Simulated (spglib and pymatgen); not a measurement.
**Li3AlF6: one structure**

An unreduced description of a crystal follows.

```
CELL_PARAMETERS angstrom
      0.00000    -8.15156    -4.83263
      9.39961     8.15156    -4.83263
      0.00000    -8.15156     0.00000
ATOMIC_POSITIONS crystal
  Al 0.37835 0.23691 0.92791
  Al 0.13435 0.98091 0.39651
  Al 0.63435 0.48091 0.41591
  Al 0.87835 0.73691 0.90851
  F  0.92195 0.83371 0.78681
  F  0.79495 0.13221 0.40321
  F  0.42785 0.86261 0.12681
  F  0.88405 0.08081 0.91031
  F  0.82515 0.62021 0.69491
  F  0.43525 0.35521 0.84721
  F  0.84155 0.58561 0.31001
  F  0.46405 0.84591 0.42401
  F  0.87155 0.38411 0.25681
  F  0.84775 0.09761 0.64971
  F  0.34155 0.08561 0.29741
  F  0.93805 0.87191 0.47601
  F  0.92785 0.36261 0.86201
  F  0.34775 0.59761 0.96931
  F  0.82785 0.63701 0.02271
  F  0.32785 0.13701 0.71491
  F  0.29495 0.63221 0.39061
  F  0.38405 0.58081 0.60251
  F  0.37155 0.88411 0.88761
  F  0.93525 0.85521 0.11201
  F  0.96405 0.34591 0.45901
  F  0.42195 0.33371 0.15601
  F  0.43805 0.37191 0.51101
  F  0.32515 0.12021 0.01451
  Li 0.65395 0.96411 0.66741
  Li 0.86435 0.25371 0.65141
  Li 0.60715 0.00271 0.16001
  Li 0.10715 0.50271 0.75041
  Li 0.88965 0.73441 0.50691
  Li 0.38965 0.23441 0.30191
  Li 0.89475 0.21511 0.17521
  Li 0.36435 0.75371 0.24661
  Li 0.15395 0.46411 0.07221
  Li 0.14065 0.98341 0.00491
  Li 0.39475 0.71511 0.58481
  Li 0.64065 0.48341 0.79991
```

Question: Find the space group, the conventional cell and the occupied Wyckoff positions.

Answer: Orthorhombic, point group mm2, Pearson symbol oP40; the primitive cell holds 40 atoms. Sites, in one of the equivalent choices of origin:

Space group Pna2₁ (No. 33); a = 9.400 Å, b = 8.152 Å, c = 4.833 Å, α = β = γ = 90.00°

```csv
atom,site,symmetry,x,y,z
Li,4a,1,0.1255,0.8525,0.4913
Li,4a,1,0.1062,0.4548,0.0055
Li,4a,1,0.1448,0.0476,0.9973
Al,4a,1,0.1280,0.2403,0.5001
F,4a,1,0.2370,0.2325,0.8054
F,4a,1,0.2248,0.0654,0.3597
F,4a,1,0.0233,0.2437,0.1882
F,4a,1,0.0281,0.4039,0.6505
F,4a,1,0.2463,0.3824,0.3249
F,4a,1,0.0113,0.0902,0.6700
```

The structure is the DFT-relaxed one (GGA, GGA+U or r2SCAN) of Materials Project entry mp-556020. By spglib and pymatgen, symprec 0.01 Å.
